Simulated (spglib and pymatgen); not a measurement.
The cell below is in an arbitrary setting: basis, origin, orientation and order of atoms are not standard.

```cif
data_Al6Y2
_chemical_formula_sum 'Al6 Y2'
_space_group_name_H-M_alt 'P 1'
_space_group_IT_number 1
_cell_length_a 7.76992
_cell_length_b 7.76992
_cell_length_c 7.76992
_cell_angle_alpha 88.595
_cell_angle_beta 132.442
_cell_angle_gamma 132.442
loop_
_space_group_symop_operation_xyz
  'x, y, z'
loop_
_atom_site_label
_atom_site_type_symbol
_atom_site_fract_x
_atom_site_fract_y
_atom_site_fract_z
_atom_site_occupancy
Al1 Al 0.04168 0.16683 0.23582 1
Al2 Al 0.54168 0.52163 0.88102 1
Al3 Al 0.67049 0.08603 0.44542 1
Al4 Al 0.10609 0.52163 0.44542 1
Al5 Al 0.17049 0.73123 0.80022 1
Al6 Al 0.60609 0.73123 0.23582 1
Y1 Y 0.60609 0.20976 0.75729 1
Y2 Y 0.10609 0.04310 0.92396 1
```

Q: Reduce this cell to its standard setting and name the space group.

A: Hexagonal, point group 6/mmm, Pearson symbol hP8; the primitive cell holds 8 atoms. Sites, in one of the equivalent choices of origin:

Space group P6₃/mmc (No. 194); a = 6.266 Å, b = 6.266 Å, c = 4.595 Å, α = 90.00°, β = 90.00°, γ = 120.00°

```csv
atom,site,symmetry,x,y,z
Y,2d,-6m2,0.6667,0.3333,0.2500
Al,6h,mm2,0.1452,0.2904,0.2500
```

Coordinates from mp-865527 of the Materials Project (computed, not measured). Worked out with spglib and pymatgen to 0.01 Å.
